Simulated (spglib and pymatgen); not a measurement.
Eu2B4Rh5 in Fmmm

Space group Fmmm (No. 69); a = 5.506 Å, b = 9.941 Å, c = 11.251 Å, α = 90.00°, β = 90.00°, γ = 90.00°

```json
[
 {"atom": "Eu", "site": "8i", "symmetry": "mm2", "x": "0.0000", "y": "0.0000", "z": "0.1425"},
 {"atom": "B", "site": "16m", "symmetry": "m..", "x": "0.0000", "y": "0.3377", "z": "0.1294"},
 {"atom": "Rh", "site": "8e", "symmetry": "..2/m", "x": "0.2500", "y": "0.2500", "z": "0.0000"},
 {"atom": "Rh", "site": "8f", "symmetry": "222", "x": "0.2500", "y": "0.2500", "z": "0.2500"},
 {"atom": "Rh", "site": "4b", "symmetry": "mmm", "x": "0.5000", "y": "0.5000", "z": "0.5000"}
]
```

**Question.** What layers does a cut along (011) meet, and what is the surface unit cell?

**Answer.** Surface mesh 5.506 Å × 7.507 Å, angle 90.0°, area 41.33 Å². The stacking repeats (up to a lateral shift) every 3.725 Å. Layers (atoms within 0.1 Å grouped), per mesh:

```json
[
 {"layer": "1", "height (Å)": "0.00", "atoms": "Eu", "gap to next (Å)": "0.49"},
 {"layer": "2", "height (Å)": "0.49", "atoms": "B", "gap to next (Å)": "0.31"},
 {"layer": "3", "height (Å)": "0.80", "atoms": "Rh2", "gap to next (Å)": "0.31"},
 {"layer": "4", "height (Å)": "1.11", "atoms": "B", "gap to next (Å)": "0.49"},
 {"layer": "5", "height (Å)": "1.60", "atoms": "Eu", "gap to next (Å)": "0.82"},
 {"layer": "6", "height (Å)": "2.42", "atoms": "B", "gap to next (Å)": "0.24"},
 {"layer": "7", "height (Å)": "2.66", "atoms": "Rh3", "gap to next (Å)": "0.24"},
 {"layer": "8", "height (Å)": "2.91", "atoms": "B", "gap to next (Å)": "0.82"}
]
```

Structure: Materials Project mp-570529, relaxed with DFT. Analysis: spglib and pymatgen, 0.01 Å.
